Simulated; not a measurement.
## How far to go with the plane-wave cutoff: CaBr₂ (P2, 6 atoms in the cell)

```xyz
6
Lattice="6.6882 0.0000 0.0000 0.0000 6.9401 0.0000 0.0000 0.0000 4.3876" Properties=species:S:1:pos:R:3 pbc="T T T"
Ca     0.0000     0.0000     0.0500
Ca     3.3441     3.4700     2.1938
Br     1.8423     2.2727     0.0000
Br     4.8460     4.6674     0.0000
Br     5.1864     1.1974     2.1938
Br     1.5018     5.7427     2.1938
```

Level of theory: PBEsol, default PAW files made with PBE (plane waves).

Base settings: basis.ecutwfc = 420 eV; kpoints.mp_grid.grid = 2 2 3; hamiltonian.xc = pbesol; hamiltonian.pseudopotentials = {kind: paw} (the program's default PAW files); scf.occupations.method = fixed.

The second cell is the first with its lattice scaled by 0.98.

The mesh stays at the base's, so the ladder's end is converged at best in this setting alone.

The first pressure column holds the program's estimate of the finite-basis (Pulay) stress, which hides part of the cutoff error; the other is without it.

Only quantities that move along the ladder and can be compared are tabulated.

The count of work is k-points × plane waves × bands × iterations; it is no time. 

The starting cell comes from a database of computed structures (which also holds hypothetical and non-ambient phases and stackings), without a prior relaxation at this level. Its lattice was rescaled by up to half a per cent. One atom was moved a little off its site on purpose.

| basis.ecutwfc | free energy less the last step's (meV/atom) | energy of the compressed cell less the first (meV/atom) | pressure (GPa) | pressure without the Pulay estimate (GPa) | largest difference of a force vector from the last step's (eV/Å) | count of work / last |
|---|---|---|---|---|---|---|
| 145 eV | 5794.04 | -169.17 | -1.20 | -76.81 | 0.056 | 0.073 |
| 170 eV | 2712.42 | 6.87 | -0.32 | -44.60 | 0.034 | 0.081 |
| 190 eV | 1453.44 | 15.12 | -0.64 | -28.49 | 0.039 | 0.094 |
| 210 eV | 749.73 | 8.08 | -1.10 | -17.75 | 0.027 | 0.11 |
| 230 eV | 375.67 | 0.58 | -1.24 | -10.95 | 0.010 | 0.13 |
| 250 eV | 183.02 | -10.10 | -1.31 | -6.79 | 0.007 | 0.12 |
| 295 eV | 27.61 | -5.71 | -1.30 | -2.48 | 0.001 | 0.16 |
| 335 eV | 3.96 | -6.00 | -1.29 | -1.49 | 0.000 | 0.19 |
| 380 eV | 1.06 | -6.06 | -1.29 | -1.31 | 0.000 | 0.23 |
| 420 eV | 0.79 | -6.08 | -1.29 | -1.30 | 0.000 | 0.27 |
| 460 eV | 0.46 | -6.07 | -1.29 | -1.30 | 0.000 | 0.31 |
| 505 eV | 0.20 | -6.07 | -1.29 | -1.30 | 0.000 | 0.35 |
| 565 eV | 0.10 | -6.07 | -1.29 | -1.29 | 0.000 | 0.42 |
| 630 eV | 0.06 | -6.07 | -1.29 | -1.29 | 0.000 | 0.49 |
| 735 eV | 0.03 | -6.07 | -1.29 | -1.29 | 0.000 | 0.62 |
| 840 eV | 0.01 | -6.07 | -1.29 | -1.29 | 0.000 | 0.76 |
| 1010 eV | 0.00 | -6.07 | -1.29 | -1.29 | 0.000 | 1.0 |

Coarsest basis.ecutwfc that holds the pressure within 0.1 GPa of the last step, with all finer ones: 230 eV, at 0.13 of the last step's count of work; the step before is off by 0.19 GPa.

Coarsest basis.ecutwfc that holds the energy of the compressed cell less the first within 0.2 meV/atom of the last step, with all finer ones: 335 eV, at 0.19 of the last step's count of work; the step before is off by 0.36 meV/atom.

Coarsest basis.ecutwfc that holds the free energy within 5 meV/atom of the last step, with all finer ones: 335 eV, at 0.19 of the last step's count of work; the step before is off by 28 meV/atom.

The energy difference between the two cells stays within 1 meV/atom of the last step's from 295 eV on, the total only from 420 eV on: much of the error is common to both cells and cancels.

At the lowest cutoff the pressure without the Pulay estimate lies 75.5 GPa under the last step's, the usual sign of Pulay stress in an incomplete plane-wave basis.

Keys are those of the program.
